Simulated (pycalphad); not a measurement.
An equivalent pycalphad script:

```python
from pycalphad import Database, equilibrium, calculate, variables as v
import numpy as np
db = Database('COST507.tdb')
comps = ['MG', 'CU', 'ZN', 'VA']
phases = ['BCC_B2', 'CUMG2', 'CUZN_GAMMA', 'FCC_A1', 'HCP_A3', 'HCP_ZN', 'LAVES_C14', 'LAVES_C15', 'LAVES_C36', 'LIQUID', 'MG2ZN11', 'MG2ZN3', 'MG7ZN3', 'MGZN', 'MGZN2']
eq = equilibrium(db, comps, phases, {v.X('CU'): 0.0864, v.X('ZN'): 0.0202, v.T: np.arange(1050, 349, -25), v.P: 101325, v.N: 1}, output=['HM', 'SM'])
```

Computed with pycalphad from the COST 507 light-alloy database (1999), at 1 atm. The data set is of 1999 and partly superseded. Phase fractions are per mole of atoms. Diffusion is slow at the low end, where real alloys seldom reach equilibrium.

Results at three of the temperatures:

```
T = 825.00 K, P = 101325 Pa, N = 1 mol of atoms
G = -39225 J/mol, H = 20179 J/mol, S = 72.00 J/(mol K)  (SER reference)
chemical potentials (J/mol): Mg -35273, Cu -69826, Zn -83119
phase             fraction      x(Mg)      x(Cu)      x(Zn)
LIQUID              0.9663     0.8897     0.0894     0.0209
HCP_A3              0.0337     0.9983   0.000323     0.0014
```

```
T = 650.00 K, P = 101325 Pa, N = 1 mol of atoms
G = -28338 J/mol, H = 6603 J/mol, S = 53.76 J/(mol K)  (SER reference)
chemical potentials (J/mol): Mg -25295, Cu -52840, Zn -58106
phase             fraction      x(Mg)      x(Cu)      x(Zn)
HCP_A3              0.7417     0.9960   0.000128     0.0038
CUMG2               0.2051     0.6667     0.3333       none
LAVES_C15           0.0532     0.3365     0.3373     0.3262
```

```
T = 500.00 K, P = 101325 Pa, N = 1 mol of atoms
G = -20809 J/mol, H = 2383 J/mol, S = 46.38 J/(mol K)  (SER reference)
chemical potentials (J/mol): Mg -17795, Cu -45671, Zn -47762
phase             fraction      x(Mg)      x(Cu)      x(Zn)
HCP_A3              0.7387     0.9985   7.08e-06     0.0015
CUMG2               0.2061     0.6667     0.3333       none
LAVES_C15           0.0553     0.3339     0.3203     0.3458
```

Changes of the phase set, refined by bisection:

```tsv
T (K)	phases above	phases below
828.6	LIQUID	HCP_A3 + LIQUID
741.6	HCP_A3 + LIQUID	CUMG2 + HCP_A3 + LIQUID
713.5	CUMG2 + HCP_A3 + LIQUID	CUMG2 + HCP_A3 + LAVES_C15
```

Database names, with the compositions (at.%) that they take in these runs: CUMG2: Mg 67 Cu 33; LAVES_C15: Zn 32-36 Mg 33 Cu 30-34. HCP_A3 is hcp. An entry "none" or "no" means that the model of the phase leaves that element out.
